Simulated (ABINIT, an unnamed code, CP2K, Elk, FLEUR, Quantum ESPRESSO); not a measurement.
One structure in several programs: Li3LaSb2 (P-3m1, 6 atoms in the cell)

Self-consistent single point.

```
Li3LaSb2
1.0
    4.72095     0.00000     0.00000
   -2.36047     4.08846     0.00000
    0.00000     0.00000     7.60762
Li La Sb
3 1 2
Direct
  0.00000   0.00000   0.50000
  0.66667   0.33333   0.35706
  0.33333   0.66667   0.64294
  0.00000   0.00000   0.00000
  0.33333   0.66667   0.25864
  0.66667   0.33333   0.74136
```

All programs got the same cell, k-point mesh and kind of occupations (in the unnamed code's words: kpoints.mp_grid.grid = 4 4 3; scf.occupations.method = fermi_dirac; scf.occupations.width = 0.0037 Ry); potentials, basis and cutoffs are each program's usual ones.

| code | model | pressure (GPa) | largest force (eV/Å) | gap on the mesh (eV) | k-points | cutoff |
|---|---|---|---|---|---|---|
| FLEUR | LDA (Perdew-Zunger), all-electron FLAPW (FLEUR), scalar-relativistic valence | – | 0.218 | 0.403 | 9 | Kmax 4.6 1/bohr |
| Quantum ESPRESSO | LDA (PZ), GBRV 1.5 ultrasoft (LDA) pseudopotentials | -4.84 | 0.216 | 0.372 | 9 | 40 Ry |
| Elk | LDA (PW92), all-electron FP-LAPW, Elk's shipped species files, APW+lo basis with extra local orbitals | – | – | 0.406 | 9 | rgkmax 7.5 |
| CP2K | LDA (Pade form), GPW, TZVP-MOLOPT-SR-GTH basis, GTH-PADE potentials (GTH_POTENTIALS) | -4.50 | 0.195 | – | 26 | grid 500 Ry |
| unnamed code | LDA (PW92), default PAW files made with PBE | -4.85 | 0.221 | 0.407 | 9 | default |
| ABINIT | LDA (PW92), PAW (JTH v2.0 LDA PAW) | -4.93 | 0.220 | 0.393 | 9 | 26 Ha |

Size of the force on each atom (eV/Å): Sizes of forces hide their directions.

| code | Li1 | Li2 | Li3 | La4 | Sb5 | Sb6 |
|---|---|---|---|---|---|---|
| FLEUR | 0.000 | 0.027 | 0.027 | 0.000 | 0.218 | 0.218 |
| Quantum ESPRESSO | 0.000 | 0.026 | 0.026 | 0.000 | 0.216 | 0.216 |
| CP2K | 0.000 | 0.048 | 0.048 | 0.000 | 0.195 | 0.195 |
| unnamed code | 0.000 | 0.025 | 0.025 | 0.000 | 0.221 | 0.221 |
| ABINIT | 0.000 | 0.026 | 0.026 | 0.000 | 0.220 | 0.220 |

A dash marks a value that a program does not give, or that is left out as unsure.

No gap is tabulated for CP2K: it is not read from that output, or partly filled or unconverged empty levels leave it unsure.

Gaps are read on the mesh. Another mesh or the band path gives a smaller gap, so these values are not converged in the mesh.

The spread over the programs that give each value: pressure within 0.43 GPa; largest force within 0.026 eV/Å; gap on the mesh within 0.035 eV.

The starting cell comes from a database of computed structures (which also holds hypothetical and non-ambient phases and stackings), without a prior relaxation at this level. Its lattice was rescaled by a random factor within 2.5 % of one. On the unnamed code's run: Spin-orbit coupling is off. In the base run, with a pressure of about -5 GPa the cell is away from its equilibrium volume at this level. Another mesh or the band path of this cell gives a smaller gap, so this value is not converged in the mesh.

### Question
Why do the programs differ, and what cannot be compared?

### Answer
Differences of this kind can come from the potentials, where these differ, and from what each basis and cutoff leave unconverged. The valence holds different numbers of electrons (FLEUR 44, Quantum ESPRESSO 50, CP2K 30, the unnamed code 50, ABINIT 50). The zero of total energies and Fermi levels follows the potentials and each program's conventions, so they are not compared here. CP2K uses small atom-centred bases, whose incompleteness enters pressures, forces and empty levels differently from a plane-wave cutoff. FLEUR and Elk treat all electrons, but the usual bases taken here (sphere radii, linearisation, local orbitals, empty states) were not tested for convergence, so the values are no reference for the others. The unnamed code's pressure is given at a fixed set of plane waves, as the other plane-wave codes print theirs. The unnamed code's smearing width was typed in Ry to four decimals, so it matches the others to a few per cent. The same LDA comes in different parametrisations, which differ slightly. The programs reduce the same mesh by symmetry to different extents, which changes the work and not the result.

Left out of this page: GPAW (failed or unconverged).

Keys are those of the unnamed code.
